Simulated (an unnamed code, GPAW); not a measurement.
# Screening of a field by Ga2SSe under honeycomb SnS, AB, part 2 of 3

Aim: the dipole that a field along the normal induces in Ga2SSe under honeycomb SnS, AB.

GPAW 26.7.0 and the unnamed code; unnamed-code plane waves; layer without images along its normal, relaxation of atoms and in-plane cell, with D3(BJ) dispersion (the session's first sound run).

So far. Step 2 (Relaxing the atoms): The relaxation lowered the energy of the cell by 0.119 eV.

**3. Plane waves, PBE**

The work function is the vacuum plateau of the electrostatic potential less the Fermi level; a dipole layer lets the two faces have plateaus of their own.

This step: GPAW, PAW setups; slab in vacuum (GPAW 26.7.0).

The cell differs from the one that the last finished run ended in (c 41.679 → 27.195 Å).

File run.py:

```python
import json
import numpy as np
from ase import Atoms
from gpaw import GPAW, PW

slab = Atoms(
    ['Se', 'Ga', 'Ga', 'S', 'S', 'Sn'],
    positions=[
        [0.00000, 2.13134, 9.00000],
        [0.00000, -0.00000, 10.21694],
        [0.00000, -0.00000, 12.66494],
        [0.00000, 2.13134, 13.70493],
        [0.00000, -0.00000, 16.71665],
        [1.84579, 1.06567, 18.19484]],
    cell=[[3.69158, -0.0, 0.0], [-1.84579, 3.197, -0.0], [0.0, -0.0, 27.1948]],
    pbc=[True, True, False])

slab.calc = GPAW(mode=PW(400), xc='PBE', kpts={'size': (9, 9, 1), 'gamma': True},
                 occupations={'name': 'fermi-dirac', 'width': 0.05}, nbands='200%',
                 convergence={'density': 1e-05}, maxiter=200,
                 poissonsolver={'dipolelayer': 'xy'},
                 symmetry={'tolerance': 1e-3}, txt='slab.txt')
result = {}
energy = slab.get_potential_energy()
fermi = slab.calc.get_fermi_level()
v = slab.calc.get_electrostatic_potential().mean((0, 1)) - fermi
n = slab.calc.get_pseudo_density().mean((0, 1))
L = slab.cell[2, 2]
z = np.arange(len(v)) * L / len(v)
low, high = slab.positions[:, 2].min(), slab.positions[:, 2].max()
below, above = np.interp([low - 6.8, high + 6.8], z, v)
slopes = [np.interp(x, z, np.gradient(v, z)) for x in (low - 6.8, high + 6.8)]
eps = np.array([[slab.calc.get_eigenvalues(k, s) for k in range(len(slab.calc.get_ibz_k_points()))]
                for s in range(slab.calc.get_number_of_spins())]) - fermi
top, bottom = eps[eps < 0].max(), eps[eps > 0].min()
dipole = slab.get_dipole_moment()[2]
print(f'energy {energy:.4f} eV, Fermi level {fermi:.4f} eV, dipole {dipole:.5f} e A')
print(f'potential 6.8 A off the faces, from the Fermi level: lower {below:.4f} eV, upper {above:.4f} eV')
print(f'slope of the potential there: lower {slopes[0]:.5f}, upper {slopes[1]:.5f} eV/A')
print(f'nearest levels on the mesh: {top:.4f} and {bottom:.4f} eV')
print('magnetic moment', round(slab.get_magnetic_moment(), 3))
result.update(energy=energy, fermi=fermi, dipole=dipole, below=below, above=above, slopes=slopes, edges=[top, bottom],
              z=z.tolist(), v=v.tolist(), n=n.tolist(), positions=slab.positions.tolist(),
              forces=slab.get_forces(apply_constraint=False).tolist(), moments=slab.get_magnetic_moments().tolist())
json.dump(result, open('result.json', 'w'))
```

The run is started by

```
$ OMP_NUM_THREADS=1 OPENBLAS_NUM_THREADS=1 python run.py
```

The program printed:

```text
energy -24.4528 eV, Fermi level -0.1787 eV, dipole 0.05185 e A
potential 6.8 A off the faces, from the Fermi level: lower 4.9119 eV, upper 4.1130 eV
slope of the potential there: lower 0.00003, upper 0.00000 eV/A
nearest levels on the mesh: -0.7974 and 0.7872 eV
magnetic moment 0.0
```

This step gave:

| Quantity | Value |
| --- | --- |
| dipole along the normal | 0.05185 e·Å |
| levels nearest the Fermi level on the mesh | -0.7974, 0.7872 eV from the Fermi level |
| upper work function | 4.113 eV |
| lower work function | 4.912 eV |
| upper ionisation energy | 4.910 eV |

The electrostatic potential energy of an electron (without an applied field's), less the Fermi level, planar mean oscillates, so the rows of the table below give means over windows of 1.89 Å about each position, cut where the curve ends. Its maxima inside the range that stand out by 2 % of the span (Å: eV): 9.7: -7.60, 11.4: 1.81, 13.2: -9.23, 15.2: 4.43, 17.4: -5.68. Its minima: 9.1: -16.5, 10.1: -10.1, 12.7: -10.6, 13.7: -14.9, 16.7: -13.8, 18.2: -16.6.

The electrostatic potential energy of an electron (without an applied field's), less the Fermi level, planar mean by z; means over each step:

```
z (Å)  electrostatic potential energy of an electron (without an applied field's), less the Fermi level, planar mean (eV)
 0.94                                                                                                                4.87
 2.83                                                                                                                4.91
 4.73                                                                                                                4.91
 6.62                                                                                                                4.80
 8.51                                                                                                               -5.44
10.40                                                                                                               -5.59
12.29                                                                                                               -4.86
14.18                                                                                                               -4.57
16.07                                                                                                               -2.60
17.96                                                                                                               -10.3
19.85                                                                                                                2.43
21.74                                                                                                                4.10
23.62                                                                                                                4.11
25.52                                                                                                                4.11
```

The pseudo valence density, planar mean oscillates, so the rows of the table below give means over windows of 1 Å about each position, cut where the curve ends. Its maxima inside the range that stand out by 2 % of the span (Å: e/Å³): 8.6: 0.320, 9.5: 0.421, 10.8: 0.159, 12.1: 0.161, 13.4: 0.434, 18.1: 1.20. Its minima: 9.1: 0.218, 10.4: 0.0560, 11.4: 0.104, 12.5: 0.0696, 15.3: 0.0418.

Pseudo valence density, planar mean against z; means over each step:

```
z (Å)  pseudo valence density, planar mean (e/Å³)
    5                                      2.6e-5
    6                                      4.4e-4
    7                                     0.00866
    8                                       0.130
    9                                       0.299
   10                                       0.204
   11                                       0.127
   12                                       0.128
   13                                       0.267
   14                                       0.302
   15                                      0.0720
   16                                       0.191
   17                                       0.360
   18                                       0.835
   19                                       0.270
   20                                      0.0239
   21                                     0.00192
   22                                      1.5e-4
   23                                      1.2e-5
```

Force by atom:

```
atom  x (eV/Å)  y (eV/Å)  z (eV/Å)   size
 Se1     0.000     0.000    -0.208  0.208
 Ga2     0.000     0.000     0.007  0.007
 Ga3     0.000     0.000    -0.098  0.098
  S4     0.000     0.000     0.149  0.149
  S5     0.000     0.000     0.070  0.070
 Sn6     0.000     0.000     0.080  0.080
```

The layer is gapped, so the Fermi level lies somewhere inside the gap, set by smearing and numerics, and these work functions are no property of the material; the band edges below the vacuum level are. The potential is flat to 3.4e-5 eV/Å where it is read, so the vacuum is wide enough. The geometry is the other program's minimum (found with a dispersion term); here the largest force on a free atom is 0.21 eV/Å.

**4. Field on**

A uniform field along the normal polarises the slab; the atoms stay fixed, so this is the electronic response alone.

run.py, as its differences from that of step 3:

```diff
@@ -4,2 +4,3 @@
 from gpaw import GPAW, PW
+from gpaw.external import ConstantElectricField
 
@@ -21,2 +22,3 @@
                  poissonsolver={'dipolelayer': 'xy'},
+                 external=ConstantElectricField(-0.2, [0, 0, 1]),
                  symmetry={'tolerance': 1e-3}, txt='slab.txt')
```

The program printed:

```text
energy -24.4562 eV, Fermi level -0.2406 eV, dipole -0.08627 e A
potential 6.8 A off the faces, from the Fermi level: lower 3.9261 eV, upper 5.2488 eV
slope of the potential there: lower 0.00004, upper 0.00001 eV/A
nearest levels on the mesh: -0.7039 and 0.6925 eV
magnetic moment 0.0
```

Numbers from this step:

| Quantity | Value |
| --- | --- |
| dipole along the normal | -0.08627 e·Å |
| levels nearest the Fermi level on the mesh | -0.7039, 0.6925 eV from the Fermi level |
| potential below the slab, the applied field's own ramp left out | 3.926 eV from the Fermi level |
| potential above the slab, the applied field's own ramp left out | 5.249 eV from the Fermi level |

The electrostatic potential energy of an electron (without an applied field's), less the Fermi level, planar mean oscillates, so the rows of the table below give means over windows of 1.89 Å about each position, cut where the curve ends. Its maxima inside the range that stand out by 2 % of the span (Å: eV): 9.7: -8.21, 11.4: 1.51, 13.2: -9.22, 15.2: 4.76, 17.4: -5.02, 26.8: 5.25. Its minima: 9.1: -17.3, 10.1: -10.7, 12.7: -10.6, 13.7: -14.8, 16.7: -13.3, 18.2: -15.8.

The electrostatic potential energy of an electron (without an applied field's), less the Fermi level, planar mean by z; means over each step:

```
z (Å)  electrostatic potential energy of an electron (without an applied field's), less the Fermi level, planar mean (eV)
 0.94                                                                                                                3.99
 2.83                                                                                                                3.93
 4.73                                                                                                                3.93
 6.62                                                                                                                3.82
 8.51                                                                                                               -6.28
10.40                                                                                                               -6.08
12.29                                                                                                               -5.01
14.18                                                                                                               -4.38
16.07                                                                                                               -2.17
17.96                                                                                                               -9.49
19.85                                                                                                                3.50
21.74                                                                                                                5.23
23.62                                                                                                                5.25
25.52                                                                                                                5.25
```

Force by atom:

```
atom  x (eV/Å)  y (eV/Å)  z (eV/Å)   size
 Se1     0.000     0.000    -0.178  0.178
 Ga2     0.000     0.000    -0.024  0.024
 Ga3     0.000     0.000    -0.136  0.136
  S4     0.000     0.000     0.188  0.188
  S5     0.000     0.000     0.102  0.102
 Sn6     0.000     0.000     0.048  0.048
```

The dipole is now -0.0863 e Å, against 0.052 in the run without a field.

**5. In a field**

run.py, as its differences from that of step 4:

```diff
@@ -22,3 +22,3 @@
                  poissonsolver={'dipolelayer': 'xy'},
-                 external=ConstantElectricField(-0.2, [0, 0, 1]),
+                 external=ConstantElectricField(-0.1, [0, 0, 1]),
                  symmetry={'tolerance': 1e-3}, txt='slab.txt')
```

The program printed:

```text
energy -24.4511 eV, Fermi level -0.2095 eV, dipole -0.01702 e A
potential 6.8 A off the faces, from the Fermi level: lower 4.4189 eV, upper 4.6797 eV
slope of the potential there: lower 0.00004, upper 0.00000 eV/A
nearest levels on the mesh: -0.7516 and 0.7407 eV
magnetic moment 0.0
```

Numbers from this step:

```yaml
dipole_along_the_normal: -0.01702 e·Å
levels_nearest_the_fermi_level_on_the_mesh: -0.7516, 0.7407 eV from the Fermi level
potential_below_the_slab_the_applied_field_s_own_ramp_left_out: 4.419 eV from the Fermi level
potential_above_the_slab_the_applied_field_s_own_ramp_left_out: 4.680 eV from the Fermi level
```

The electrostatic potential energy of an electron (without an applied field's), less the Fermi level, planar mean oscillates, so the rows of the table below give means over windows of 1.89 Å about each position, cut where the curve ends. Its maxima inside the range that stand out by 2 % of the span (Å: eV): 9.7: -7.90, 11.4: 1.66, 13.2: -9.22, 15.2: 4.60, 17.4: -5.35. Its minima: 9.1: -16.9, 10.1: -10.4, 12.7: -10.6, 13.7: -14.9, 16.7: -13.6, 18.2: -16.2.

The electrostatic potential energy of an electron (without an applied field's), less the Fermi level, planar mean by z; means over each step:

z (Å), electrostatic potential energy of an electron (without an applied field's), less the Fermi level, planar mean (eV) and a bar from the least value:
```
     0.94        4.4 #############################
     2.83        4.4 #############################
     4.73        4.4 #############################
     6.62        4.3 #############################
     8.51       -5.9 ########
    10.40       -5.8 ########
    12.29       -4.9 ##########
    14.18       -4.5 ###########
    16.07       -2.4 ###############
    17.96       -9.9 
    19.85        3.0 ##########################
    21.74        4.7 ##############################
    23.62        4.7 ##############################
    25.52        4.7 ##############################
```

Force by atom:

```
atom  x (eV/Å)  y (eV/Å)  z (eV/Å)   size
 Se1     0.000     0.000    -0.193  0.193
 Ga2     0.000     0.000    -0.009  0.009
 Ga3     0.000     0.000    -0.117  0.117
  S4     0.000     0.000     0.168  0.168
  S5     0.000     0.000     0.086  0.086
 Sn6     0.000     0.000     0.064  0.064
```

The dipole is now -0.0170 e Å, against 0.052 in the run without a field.

**6. In a field**

run.py, as its differences from that of step 5:

```diff
@@ -22,3 +22,3 @@
                  poissonsolver={'dipolelayer': 'xy'},
-                 external=ConstantElectricField(-0.1, [0, 0, 1]),
+                 external=ConstantElectricField(-0.05, [0, 0, 1]),
                  symmetry={'tolerance': 1e-3}, txt='slab.txt')
```

The program printed:

```text
energy -24.4511 eV, Fermi level -0.1940 eV, dipole 0.01757 e A
potential 6.8 A off the faces, from the Fermi level: lower 4.6654 eV, upper 4.3959 eV
slope of the potential there: lower 0.00004, upper 0.00000 eV/A
nearest levels on the mesh: -0.7748 and 0.7641 eV
magnetic moment 0.0
```

The electrostatic potential energy of an electron (without an applied field's), less the Fermi level, planar mean oscillates, so the rows of the table below give means over windows of 1.89 Å about each position, cut where the curve ends. Its maxima inside the range that stand out by 2 % of the span (Å: eV): 9.7: -7.75, 11.4: 1.73, 13.2: -9.23, 15.2: 4.51, 17.4: -5.52. Its minima: 9.1: -16.7, 10.1: -10.3, 12.7: -10.6, 13.7: -14.9, 16.7: -13.7, 18.2: -16.4.

Table of electrostatic potential energy of an electron (without an applied field's), less the Fermi level, planar mean by z; means over each step:

```
z (Å)  electrostatic potential energy of an electron (without an applied field's), less the Fermi level, planar mean (eV)
 0.94                                                                                                                4.65
 2.83                                                                                                                4.67
 4.73                                                                                                                4.67
 6.62                                                                                                                4.56
 8.51                                                                                                               -5.65
10.40                                                                                                               -5.71
12.29                                                                                                               -4.90
14.18                                                                                                               -4.52
16.07                                                                                                               -2.49
17.96                                                                                                               -10.1
19.85                                                                                                                2.70
21.74                                                                                                                4.38
23.62                                                                                                                4.40
25.52                                                                                                                4.40
```

**7. In a field**

run.py, as its differences from that of step 6:

```diff
@@ -22,3 +22,3 @@
                  poissonsolver={'dipolelayer': 'xy'},
-                 external=ConstantElectricField(-0.05, [0, 0, 1]),
+                 external=ConstantElectricField(0.05, [0, 0, 1]),
                  symmetry={'tolerance': 1e-3}, txt='slab.txt')
```

The program printed:

```text
energy -24.4563 eV, Fermi level -0.1630 eV, dipole 0.08663 e A
potential 6.8 A off the faces, from the Fermi level: lower 5.1583 eV, upper 3.8300 eV
slope of the potential there: lower 0.00004, upper 0.00000 eV/A
nearest levels on the mesh: -0.8196 and 0.8091 eV
magnetic moment 0.0
```

(Part 2 of 3 ends here.)

[Logs are printed without paths, hosts, clocks, repeated set-up lines and the standing remarks that a program may print on its own settings, such as how far it seeks lower states.]

[Hosts, paths, dates, database ids (printed as entryN), source tags and the programs' standing remarks are cut or masked in the printed files.]
